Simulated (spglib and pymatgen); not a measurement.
An unreduced description of a crystal follows.

```xyz
10
Lattice="-7.3987 6.2755 -3.6619 1.3590 0.7475 8.3236 -4.0920 4.5792 -8.3558" Properties=species:S:1:pos:R:3 pbc="T T T"
Ba    -7.2545     7.1638    -4.7038
Ba    -6.5750     7.5375    -0.5419
Ca    -9.6402     9.2666   -10.9625
Ir    -8.9608     9.6403    -6.8007
O     -0.7815     2.2641     5.4452
O     -8.6471     9.8128    -4.8798
O     -3.4020     3.9752    -2.8933
O     -9.2744     9.4678    -8.7216
O     -3.0289     4.4506     1.3095
O     -5.6493     6.1617    -7.0290
```

Reduce this cell to its standard setting and name the space group.

Cubic, point group m-3m, Pearson symbol cF40; the primitive cell holds 10 atoms. Sites, in one of the equivalent choices of origin:

Space group Fm-3m (No. 225); a = 8.467 Å, b = 8.467 Å, c = 8.467 Å, α = 90.00°, β = 90.00°, γ = 90.00°

| atom | site | symmetry | x | y | z |
|---|---|---|---|---|---|
| Ba | 8c | -43m | 0.2500 | 0.2500 | 0.2500 |
| Ca | 4a | m-3m | 0.0000 | 0.0000 | 0.0000 |
| Ir | 4b | m-3m | 0.5000 | 0.5000 | 0.5000 |
| O | 24e | 4m.m | 0.0000 | 0.0000 | 0.2692 |

The structure is the DFT-relaxed one (GGA, GGA+U or r2SCAN) of Materials Project entry mp-20841. Analysis: spglib and pymatgen, 0.01 Å.
